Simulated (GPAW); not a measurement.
# Near-edge structure at the N K edge of rock-salt (TiN)₁₋ₓ(TaN)ₓ at x = 0.125, part 2 of 3

Aim: the N K edge in rock-salt (TiN)₁₋ₓ(TaN)ₓ at x = 0.125, one member of a composition series.

GPAW 26.7.0; X-ray absorption from dipole matrix elements to empty bands, plane-wave PAW PBE.

So far. Step 3 (Ground state of the crystal): The mesh shows no gap, so the system is treated as a metal and the core electron is put at the Fermi level (neutral cell).

## 5. Spectrum with XCH, N atom 2

The holes are 6.0 Å apart. In GPAW the data set carries the hole's charge, so charge=0 means a charged cell and charge=-1 a neutral one. The excited electron is kept in the cell, where it fills the lowest empty states and screens the hole. After the field has converged, empty bands are computed with the density fixed and the dipole matrix elements are summed.

The absorber has 1 Ti at 2.11 Å, 4 Ti at 2.13 Å and 1 Ta at 2.14 Å (octahedral).

Contents of xas.py:

```python
import numpy as np
from ase import Atoms
from ase.parallel import parprint, paropen
from gpaw import GPAW, PW, FermiDirac, Mixer, MixerDif, setup_paths
from gpaw.test import gen
setup_paths.insert(0, '.')
gen('N', name='fch1s', xcname='PBE', corehole=(1, 0, 1), write_xml=True)
from gpaw.mpi import world
world.barrier()

atoms = Atoms('TiNTiNTiNTiNTiNTaNTiNTiN',
    cell=[[0, 4.2525, 4.2525],
     [4.2525, 0, 4.2525],
     [4.2525, 4.2525, 0]],
    scaled_positions=[[0.9990845, 0.0002498, 0.9998932],
     [0.7517673, 0.2522238, 0.2480124],
     [0.9999511, 0.0000278, 0.5001232],
     [0.7496531, 0.2502629, 0.750004],
     [0.9998629, 0.5000123, 0.0001851],
     [0.751759, 0.7480725, 0.2481824],
     [0.0001524, 0.5002857, 0.5006664],
     [0.7520755, 0.7481731, 0.7524172],
     [0.4994757, 0.0001347, 0.9999777],
     [0.2477441, 0.2525237, 0.2481902],
     [0.4998554, 0.0002495, 0.5004663],
     [0.2475453, 0.2521814, 0.7524774],
     [0.4999403, 0.5004932, 0.9999482],
     [0.249721, 0.7503296, 0.2500038],
     [0.4999982, 0.5003157, 0.5003657],
     [0.247505, 0.7480711, 0.7522609]],
    pbc=True)
atoms.calc = calc = GPAW(legacy_gpaw=True, mode=PW(500, force_complex_dtype=True), xc='PBE', setups={1: 'fch1s'},
    kpts={'size': (5, 5, 5), 'gamma': True}, occupations=FermiDirac(0.1),
    charge=-1, mixer=Mixer(0.1, 5, 50), maxiter=150,
    convergence={'density': 0.0001, 'eigenstates': 1e-6}, txt='scf.txt')
energy = atoms.get_potential_energy() + calc.get_reference_energy()
ef = calc.get_fermi_level()
out = dict(energy=energy, fermi=ef, forces=atoms.get_forces().tolist())
parprint(f'all-electron energy {energy:.4f} eV, Fermi level {ef:.4f} eV')
ev = np.array([[calc.get_eigenvalues(k, s) for k in range(len(calc.get_ibz_k_points()))] for s in range(calc.get_number_of_spins())])
out['homo'], out['lumo'], out['counts'] = ev[ev < ef].max(), ev[ev > ef].min(), sorted(set((ev < ef).sum((0, 2)).tolist()))
out['filled'] = (ev[:, 0] < ef).sum(1).tolist()

from ase.units import Ha
from gpaw.xas import dipole_matrix_elements
nb = int(calc.get_number_of_electrons() / 2) + 121
top, nb = nb, nb + 8 + nb // 12
nscf = calc.fixed_density(kpts={'size': (6, 6, 6), 'gamma': True}, nbands=nb,
    convergence={'bands': top, 'eigenstates': 5e-3}, maxiter=60, txt='nscf.txt')
cell = atoms.cell.array
ops = [cell.T @ U.T @ np.linalg.inv(cell.T) for U in nscf.wfs.kd.symmetry.op_scc]
E = np.arange(-6, 30, 0.1)
fwhm = np.interp(E, [4, 25], [0.9, 3.5])
Y, X, zero, highest = 0, 0, 1e9, 1e9
for spin in range(nscf.get_number_of_spins()):
    wfs = nscf.wfs
    mine = wfs.bd.get_slice()  # this rank's bands
    A = dipole_matrix_elements(wfs.setups[1])
    eps = np.zeros((wfs.kd.nibzkpts, nb))
    d = np.zeros((3, A.shape[1], wfs.kd.nibzkpts, nb), complex)
    for kpt in wfs.kpt_u:
        if kpt.s == spin and 1 in kpt.P_ani:
            eps[kpt.k, mine] = kpt.eps_n * Ha
            d[:, :, kpt.k, mine] = (kpt.weight * wfs.nspins / 2) ** 0.5 * np.inner(A, kpt.P_ani[1])
    world.sum(eps)
    world.sum(d)
    T = np.einsum('amkn,bmkn->abkn', d, d.conj()).real
    T = sum(np.einsum('ai,ijkn,bj->abkn', R, T, R) for R in ops) / len(ops)
    empty = eps > ef
    zero, highest = min(zero, eps[empty].min()), min(highest, eps[:, top - 1].min())
    lines = [(eps, T, empty)] if spin == 0 else lines + [(eps, T, empty)]
for eps, T, empty in lines:
    f = np.einsum('aakn->akn', T).reshape(3, -1)
    x = eps.ravel() - zero
    w = np.interp(x, E, fwhm) / 2.35482
    g = np.exp(-0.5 * ((E[:, None] - x) / w) ** 2) / (w * (2 * np.pi) ** 0.5)
    Y = Y + (f * empty.ravel()) @ g.T
    X = X + (f * ~empty.ravel()) @ g.T
out.update(E=E.round(2).tolist(), xas=Y.tolist(), xes=X.tolist(), zero=zero, valid=highest - zero, nk=len(eps), nb=nb)
for i in range(0, len(E), 10):
    parprint(f'{E[i]:7.2f}', *(f'{v:10.3e}' for v in Y[:, i]))
import json
with paropen('out.json', 'w') as f:
    json.dump(out, f)
```

On the command line:

```
> OMP_NUM_THREADS=1 mpirun -n 4 gpaw python xas.py
```

Numbers of over 12 decimals in the logs are rounded to 6 here.

The log of the run:

```text
Input parameters:
  charge: -1
  convergence: {density: 0.0001,
                eigenstates: 1e-06}
  kpts: {gamma: True,
         size: (5, 5, 5)}
  maxiter: 150
  mixer: {backend: pulay,
          beta: 0.1,
          method: separate,
          nmaxold: 5,
          weight: 50}
  mode: {ecut: 500.0,
         force_complex_dtype: True,
         name: pw}
  occupations: {fixmagmom: False,
                name: fermi-dirac,
                width: 0.1}
  setups: {1: fch1s}
  xc: PBE

Initialize ...

[... PAW data sets ...]

Reference energy: -598174.054788  # eV

Spin-paired calculation

[... convergence settings ...]
Symmetries present (total): 1
  [... symmetry matrices ...]

125 k-points: 5 x 5 x 5 Monkhorst-Pack grid
63 k-points in the irreducible part of the Brillouin zone
       k-points in crystal coordinates                weights
   0:     0.00000000    0.00000000    0.00000000          1/125
   1:     0.00000000    0.00000000    0.20000000          2/125
   2:     0.00000000    0.00000000    0.40000000          2/125
   3:     0.00000000    0.20000000   -0.40000000          2/125
   4:     0.00000000    0.20000000   -0.20000000          2/125
   5:     0.00000000    0.20000000    0.00000000          2/125
   6:     0.00000000    0.20000000    0.20000000          2/125
   7:     0.00000000    0.20000000    0.40000000          2/125
   8:     0.00000000    0.40000000   -0.40000000          2/125
   9:     0.00000000    0.40000000   -0.20000000          2/125
          ...
  62:     0.40000000    0.40000000    0.40000000          2/125

Wave functions: Plane wave expansion
  Cutoff energy: 500.000 eV
  Number of coefficients (min, max): 3839, 3940
  Pulay-stress correction: 0.000000 eV/Ang^3 (de/decut=0.000000)
  Using FFTW library
  Wavefunction extrapolation:
    Improved wavefunction reuse through dual PAW basis

Occupation numbers: Fermi-Dirac:
  width: 0.1000  # eV

Eigensolver
   Davidson(niter=2)

Densities:
  Coarse grid: 32*32*32 grid
  Fine grid: 64*64*64 grid
  Total Charge: 0.000000

Density mixing:
  Method: separate
  Backend: pulay
  Linear mixing parameter: 0.1
  old densities: 5
  Width of damping distribution: 1.1
  Damping of long wavelength oscillations: 50

[... Hamiltonian set-up ...]
Number of atoms: 16
Number of atomic orbitals: 136
Number of bands in calculation: 87
Number of valence electrons: 138
Bands to converge: occupied

... initialized

Initializing position-dependent things.

Density initialized from atomic densities
Creating initial wave functions:
  87 bands from LCAO basis set

                    N
        Ti   N  Ti
         Ti    N    Ti

        N    Ti    N
            N  Ti
        Ta   N
       N    Ti

Atomic positions and initial magnetic moments

Positions:
   0 Ti     4.253108    8.500653    4.249669    ( 0.0000,  0.0000,  0.0000)
   1 N      2.127254    4.251563    4.269472    ( 0.0000,  0.0000,  0.0000)
   2 Ti     2.126892    6.379066    4.252410    ( 0.0000,  0.0000,  0.0000)
   3 N      4.253635    6.377292    4.252143    ( 0.0000,  0.0000,  0.0000)
   4 Ti     2.127089    4.252704    6.378219    ( 0.0000,  0.0000,  0.0000)
   5 N      4.236574    4.252251    6.378033    ( 0.0000,  0.0000,  0.0000)
   6 Ti     4.256549    2.129732    2.128113    ( 0.0000,  0.0000,  0.0000)
[...]
13 N      4.253918    2.125080    4.252715    ( 0.0000,  0.0000,  0.0000)
  14 Ti     4.255398    4.254047    4.253835    ( 0.0000,  0.0000,  0.0000)
  15 N      6.380162    4.251504    4.233687    ( 0.0000,  0.0000,  0.0000)

Unit cell:
           periodic     x           y           z      points  spacing
  1. axis:    yes    0.000000    4.252500    4.252500    32     0.1534
  2. axis:    yes    4.252500    0.000000    4.252500    32     0.1534
  3. axis:    yes    4.252500    4.252500    0.000000    32     0.1534

  Lengths:   6.013943   6.013943   6.013943
  Angles:   60.000000  60.000000  60.000000

Effective grid spacing dv^(1/3) = 0.1674

iter:   1  -180.518561
iter:   2  -168.838420   -0.39  -1.01
iter:   3  -159.183786   +0.29  -1.12
iter:   4  -159.528369   -0.63  -1.51
iter:   5  -159.637114   -1.54  -1.54
iter:   6  -159.758569   -1.06  -1.56
iter:   7  -159.782824   -1.83  -1.96
iter:   8  -159.594330   -1.13  -1.96
iter:   9  -159.532612   -2.35  -2.36
iter:  10  -159.545081c  -2.60  -2.65
iter:  11  -159.524970c  -2.70  -2.52
iter:  12  -159.525528c  -3.03  -2.97
iter:  13  -159.525608c  -3.76  -3.08
iter:  14  -159.524710c  -4.07  -3.11
iter:  15  -159.524837c  -4.62  -3.39
iter:  16  -159.524960c  -4.97  -3.46
iter:  17  -159.524934c  -4.66  -3.53
iter:  18  -159.525023c  -5.03  -3.83
iter:  19  -159.524967c  -5.66  -3.80
iter:  20  -159.524943c  -5.44  -4.08c
iter:  21  -159.524952c  -6.29c -4.34c

Converged after 21 iterations.

Dipole moment: (-0.315768, 0.106582, 0.027139) |e|*Ang

Energy contributions relative to reference atoms: (reference = -598174.054788)

Kinetic:       +147.982234
Potential:     -151.784790
External:        +0.000000
XC:            -154.608950
Entropy (-ST):   -0.292182
Local:           -0.967355
SIC:             +0.000000
--------------------------
Free energy:   -159.671042
Extrapolated:  -159.524952

Showing only first 2 kpts
 Kpt  Band  Eigenvalues  Occupancy
  0    67     12.18534    1.99954
  0    68     12.19337    1.99950
  0    69     12.19348    1.99950
  0    70     13.50401    0.01603

  1    67     12.44272    1.99393
  1    68     12.44860    1.99356
  1    69     12.57176    1.97812
[...]
Fermi level: 13.02218

No gap
No difference between direct/indirect transitions

Forces in eV/Ang:
  0 Ti   -1.08474    0.02549    0.00546
  1 N     0.01169    0.01075    0.25027
  2 Ti    0.00957    1.07894   -0.00763
  3 N     0.00613    0.01039    0.02123
  4 Ti    0.00804   -0.00151    1.23972
  5 N    -0.06151    0.00519   -0.01861
  6 Ti   -0.01530   -0.03186    0.00100
[...]
13 N     0.00349    0.00742    0.01243
 14 Ti    1.07800   -0.00747   -0.01673
 15 N     0.00334    0.01093    0.06668
Scalar-relativistic atomic PBE calculation for N (Nitrogen, Z=7)
Core hole in 1s state (1s occupation: 1.0)
300 radial gridpoints.
|------------------------------------------------|
|------------------------------------------------|
[... the atom generator's iteration count ...]

Energy contributions:
-------------------------
Kinetic:      +38.893141
XC:            -4.740592
Potential:    -73.160590
-------------------------
Total:        -39.008042

state      eigenvalue         ekin         rmax
-----------------------------------------------
1s^1.0 :   -16.784323    23.680985        0.144
2s^2.0 :    -1.344151     3.188451        0.910
2p^3.0 :    -0.921356     2.945085        0.787
-----------------------------------------------
(units: Bohr and Hartree)

Generating PAW setup
Kinetic energy of the core from tauc = 23.696066
Cutoffs:
rc(s)=1.140
rc(p)=1.000
rc(d)=1.090
rc(vbar)=1.120
rc(comp)=1.090
rc(nct)=1.140

Kinetic energy of the core states: 23.680985
Charge: 1.0
Core electrons: 1.0
Valence electrons: 5.0
Pseudo-core charge: 0.003697
Shape function alpha=8.417
Pseudo-electron charge 4.916039
state    eigenvalue         norm
--------------------------------
2s(2) :    -1.344151     1.101188
*s    :    -0.344151
2p(3) :    -0.921356     0.903322
*p    :     0.078644
*d    :     0.000000
--------------------------------

Diagonalizing with gridspacing h=0.050

state   all-electron     PAW
-------------------------------
2s:      -1.344151    -1.345632
2p:      -0.921356    -0.925433
*d:                   -0.065555
*f:                   -0.013847
-------------------------------
all-electron energy -598333.5797 eV, Fermi level 13.0222 eV
[...]
27.00  1.051e-04  1.049e-04  1.025e-04
  28.00  1.293e-04  1.291e-04  1.223e-04
  29.00  1.522e-04  1.521e-04  1.400e-04
```

Run time: 11 min. Hardware: 4 MPI ranks of Arm Neoverse V2, shared host; peak memory 1.1 GiB.

The N K spectrum, N atom 2, excited-electron core hole (neutral cell) (energy from the lowest empty level; intensity scaled to a mean of 1 over the first 20 eV):

| E (eV) | isotropic | ε ∥ x | ε ∥ z |
| --- | --- | --- | --- |
| -2.0 | 0.00 | 0.00 | 0.00 |
| -1.4 | 0.00 | 0.00 | 0.00 |
| -0.8 | 0.03 | 0.03 | 0.03 |
| -0.2 | 0.41 | 0.40 | 0.44 |
| 0.4 | 1.20 | 1.19 | 1.23 |
| 1.0 | 1.66 | 1.73 | 1.51 |
| 1.6 | 2.31 | 2.55 | 1.81 |
| 2.2 | 1.84 | 2.05 | 1.43 |
| 2.8 | 1.10 | 1.22 | 0.86 |
| 3.4 | 1.02 | 1.11 | 0.84 |
| 4.0 | 1.19 | 1.56 | 0.46 |
| 4.6 | 1.21 | 1.56 | 0.50 |
| 5.2 | 1.09 | 0.86 | 1.54 |
| 5.8 | 0.88 | 0.27 | 2.10 |
| 6.4 | 0.93 | 0.34 | 2.11 |
| 7.0 | 1.05 | 0.63 | 1.89 |
| 7.6 | 1.02 | 0.88 | 1.30 |
| 8.2 | 0.96 | 0.93 | 1.00 |
| 8.8 | 0.98 | 0.93 | 1.08 |
| 9.4 | 1.07 | 0.99 | 1.23 |
| 10.0 | 1.13 | 1.08 | 1.23 |
| 10.6 | 1.22 | 1.21 | 1.25 |
| 11.2 | 1.40 | 1.40 | 1.39 |
| 11.8 | 1.53 | 1.58 | 1.44 |
| 12.4 | 1.47 | 1.58 | 1.25 |
| 13.0 | 1.20 | 1.33 | 0.93 |
| 13.6 | 0.83 | 0.92 | 0.64 |
| 14.2 | 0.53 | 0.57 | 0.44 |
| 14.8 | 0.37 | 0.39 | 0.34 |
| 15.4 | 0.37 | 0.38 | 0.34 |
| 16.0 | 0.45 | 0.47 | 0.41 |
| 16.6 | 0.55 | 0.58 | 0.49 |
| 17.2 | 0.60 | 0.64 | 0.54 |
| 17.8 | 0.59 | 0.62 | 0.52 |
| 18.4 | 0.52 | 0.55 | 0.48 |
| 19.0 | 0.45 | 0.46 | 0.43 |
| 19.6 | 0.40 | 0.39 | 0.40 |
| 20.2 | 0.36 | 0.35 | 0.38 |
| 20.8 | 0.34 | 0.33 | 0.36 |
| 21.4 | 0.32 | 0.31 | 0.33 |
| 22.0 | 0.31 | 0.31 | 0.31 |
| 22.6 | 0.31 | 0.32 | 0.30 |
| 23.2 | 0.32 | 0.34 | 0.30 |
| 23.8 | 0.35 | 0.37 | 0.32 |
| 24.4 | 0.40 | 0.42 | 0.37 |
| 25.0 | 0.48 | 0.50 | 0.45 |
| 25.6 | 0.59 | 0.60 | 0.57 |
| 26.2 | 0.71 | 0.72 | 0.70 |
| 26.8 | 0.84 | 0.84 | 0.83 |
| 27.4 | 0.96 | 0.97 | 0.94 |
| 28.0 | 1.07 | 1.09 | 1.03 |
| 28.6 | 1.18 | 1.21 | 1.12 |
| 29.2 | 1.28 | 1.32 | 1.21 |
| 29.8 | 1.36 | 1.39 | 1.29 |

Main maxima below 24 eV (height): 1.7 eV (2.34), 4.3 eV (1.22), 7.1 eV (1.05), 11.9 eV (1.54) and 17.4 eV (0.61). A K edge sees empty p states; the first features are N p mixed into the empty d states of the Ta and Ti neighbours, and the broad ones above probably into the cations' higher empty bands.

The total-energy difference is 405.66 eV. One term is added: -7.82 eV, since the hole is spin-paired here and a spin-polarised one costs that much less in the free atom (computed apart). The photon energy is then 397.84 eV. The functional leaves an error of a few eV in such absolute values.

## 6. Cell without a hole, the energy reference

The absorbing element, whose data set is made anew, changes for the next run, so it gets a reference energy of its own.

Contents of scf.py:

```python
import numpy as np
from ase import Atoms
from ase.parallel import parprint, paropen
from gpaw import GPAW, PW, FermiDirac, Mixer, MixerDif, setup_paths
from gpaw.test import gen
setup_paths.insert(0, '.')
gen('Ti', name='nch1s', xcname='PBE', corehole=(1, 0, 0), write_xml=True)
from gpaw.mpi import world
world.barrier()

atoms = Atoms('TiNTiNTiNTiNTiNTaNTiNTiN',
    cell=[[0, 4.2525, 4.2525],
     [4.2525, 0, 4.2525],
     [4.2525, 4.2525, 0]],
    scaled_positions=[[0.9990845, 0.0002498, 0.9998932],
     [0.7517673, 0.2522238, 0.2480124],
     [0.9999511, 0.0000278, 0.5001232],
     [0.7496531, 0.2502629, 0.750004],
     [0.9998629, 0.5000123, 0.0001851],
     [0.751759, 0.7480725, 0.2481824],
     [0.0001524, 0.5002857, 0.5006664],
     [0.7520755, 0.7481731, 0.7524172],
     [0.4994757, 0.0001347, 0.9999777],
     [0.2477441, 0.2525237, 0.2481902],
     [0.4998554, 0.0002495, 0.5004663],
     [0.2475453, 0.2521814, 0.7524774],
     [0.4999403, 0.5004932, 0.9999482],
     [0.249721, 0.7503296, 0.2500038],
     [0.4999982, 0.5003157, 0.5003657],
     [0.247505, 0.7480711, 0.7522609]],
    pbc=True)
atoms.calc = calc = GPAW(legacy_gpaw=True, mode=PW(500, force_complex_dtype=True), xc='PBE', setups={0: 'nch1s'},
    kpts={'size': (5, 5, 5), 'gamma': True}, occupations=FermiDirac(0.1),
    charge=0, mixer=Mixer(0.1, 5, 50), maxiter=150,
    convergence={'density': 0.0001, 'eigenstates': 1e-6}, txt='scf.txt')
energy = atoms.get_potential_energy() + calc.get_reference_energy()
ef = calc.get_fermi_level()
out = dict(energy=energy, fermi=ef, forces=atoms.get_forces().tolist())
parprint(f'all-electron energy {energy:.4f} eV, Fermi level {ef:.4f} eV')
ev = np.array([[calc.get_eigenvalues(k, s) for k in range(len(calc.get_ibz_k_points()))] for s in range(calc.get_number_of_spins())])
out['homo'], out['lumo'], out['counts'] = ev[ev < ef].max(), ev[ev > ef].min(), sorted(set((ev < ef).sum((0, 2)).tolist()))
out['filled'] = (ev[:, 0] < ef).sum(1).tolist()
import json
with paropen('out.json', 'w') as f:
    json.dump(out, f)
```

On the command line:

```
> OMP_NUM_THREADS=1 mpirun -n 4 gpaw python scf.py
```

The log of the run:

```text
Input parameters:
  convergence: {density: 0.0001,
                eigenstates: 1e-06}
  kpts: {gamma: True,
         size: (5, 5, 5)}
  maxiter: 150
  mixer: {backend: pulay,
          beta: 0.1,
          method: separate,
          nmaxold: 5,
          weight: 50}
  mode: {ecut: 500.0,
         force_complex_dtype: True,
         name: pw}
  occupations: {fixmagmom: False,
                name: fermi-dirac,
[...]
4s(2) :    -0.164137     0.992018
3p(6) :    -1.428160     0.433832
4p(0) :    -0.053893     0.982293
3d(2) :    -0.156485     0.588344
*d    :     0.843515
--------------------------------

Diagonalizing with gridspacing h=0.050

state   all-electron     PAW
-------------------------------
3s:      -2.301366    -2.301666
3p:      -1.428160    -1.428851
3d:      -0.156485    -0.156983
*f:                    0.063889
-------------------------------
all-electron energy -598739.2394 eV, Fermi level 12.9519 eV
[key lines of the parts left out:]
Converged after 22 iterations.
Dipole moment: (-0.072128, 0.107142, 0.028779) |e|*Ang
Free energy:   -145.058704
Fermi level: 12.95194
```

The job ended after 3.8 min (4 MPI ranks; peak memory 0.47 GiB).

Reference energy: -598739.239 eV with the cores included.

(Part 2 of 3 ends here.)

[Banner, clock and machine lines of the logs are left out without a mark of their own.]

[Logs are printed without paths, hosts, clocks, repeated set-up lines and the standing remarks that a program may print on its own settings, such as how far it seeks lower states.]

[Hosts, paths, dates, database ids (printed as entryN), source tags and the programs' standing remarks are cut or masked in the printed files.]

[Lists of maxima count a maximum above −3 eV only where it reaches 4 % of the highest in the window and stands out from its surroundings by 2 % of it (1.5 % where it reaches 55 %); shoulders and weaker maxima are passed over, and of the rest the first, up to two pre-edge ones and the few strongest are named.]
